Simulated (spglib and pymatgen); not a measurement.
```cif
data_Cs2S4Tm2
_chemical_formula_sum 'Cs2 Tm2 S4'
_space_group_name_H-M_alt 'P 1'
_space_group_IT_number 1
_cell_length_a 4.01835
_cell_length_b 4.01835
_cell_length_c 16.08425
_cell_angle_alpha 90.000
_cell_angle_beta 90.000
_cell_angle_gamma 120.000
loop_
_space_group_symop_operation_xyz
  'x, y, z'
loop_
_atom_site_label
_atom_site_type_symbol
_atom_site_fract_x
_atom_site_fract_y
_atom_site_fract_z
_atom_site_occupancy
Cs1 Cs 0.33333 0.66667 0.25000 1
Cs2 Cs 0.66667 0.33333 0.75000 1
Tm1 Tm 0.00000 0.00000 0.50000 1
Tm2 Tm 0.00000 0.00000 0.00000 1
S1 S 0.33333 0.66667 0.91030 1
S2 S 0.66667 0.33333 0.08970 1
S3 S 0.66667 0.33333 0.41030 1
S4 S 0.33333 0.66667 0.58970 1
```

**Question.** Determine the space group and list the independent atoms.

**Answer.** Hexagonal, point group 6/mmm, Pearson symbol hP8; the primitive cell holds 8 atoms. Sites, in one of the equivalent choices of origin:

Space group P6₃/mmc (No. 194); a = 4.018 Å, b = 4.018 Å, c = 16.084 Å, α = 90.00°, β = 90.00°, γ = 120.00°

```
atom  site  symmetry       x       y       z
----  ----  --------  ------  ------  ------
Cs      2c      -6m2  0.3333  0.6667  0.2500
Tm      2a      -3m.  0.0000  0.0000  0.0000
S       4f       3m.  0.6667  0.3333  0.0897
```

Structure: Materials Project mp-1078990, relaxed with DFT. Worked out with spglib and pymatgen to 0.01 Å.
